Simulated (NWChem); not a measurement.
|  | SMILES | formula | geometry optimised at |
|---|---|---|---|
| A | O1B(F)C=NC1 | C2H3BFNO | PBE0/def2-SVP |
| B | C[Si@@H](O)C=O | C2H6O2Si | PBE0/def2-SVP |
| C | O=C(O[SiH3])C | C2H6O2Si | PBE0/def2-SVP |
| D | [SiH3]C1OCO1 | C2H6O2Si | PBE0/def2-SVP |

Q: Rank by dipole moment, lowest first, as NWChem gives it at CAM-B3LYP/def2-SVP. Flexible species stand in one conformer each, which need not be the lowest.

A: D (0.16 D), A (0.82 D), C (1.61 D), B (2.36 D)
